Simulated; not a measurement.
System: HBOF, charge 0, doublet. HBOF (SMILES O[B]F, doublet).
B3LYP-D3(BJ)/def2-TZVP minimum from the program:
```xyz
4

B      0.4850    -0.0624    -0.0523
F     -0.0178    -0.5743     1.0514
O     -0.3034     0.5716    -0.9366
H      0.1620     0.9082    -1.7086
```
Charge 0, spin multiplicity 2.

Hartree-Fock and CCSD correlation energies in hartree. Open shells are spin-unrestricted; no spin-orbit coupling. Correlated methods leave the cores frozen. No relativity.

| basis | X | E(HF) | E(corr, CCSD) |
|---|---|---|---|
| cc-pVTZ | 3 | -199.70177 | -0.56879 |
| cc-pVQZ | 4 | -199.71840 | -0.61249 |
| cc-pV5Z | 5 | -199.72253 | withheld |

Q: Fit E(corr) = E∞ + A/X³ to X = 3 and 4, predict X = 5, and compare with the run.

A: A = (-0.56879 - (-0.61249))/(1/27 - 1/64) = 2.0409; E∞ = -0.61249 - A/64 = -0.64438; at X = 5, E∞ + A/125 = -0.62805. The run gave -0.62812, 0.07 mEh below the prediction. The same form on X = 4 and 5 gives E∞ = -0.64452, 0.14 mEh below the first estimate.
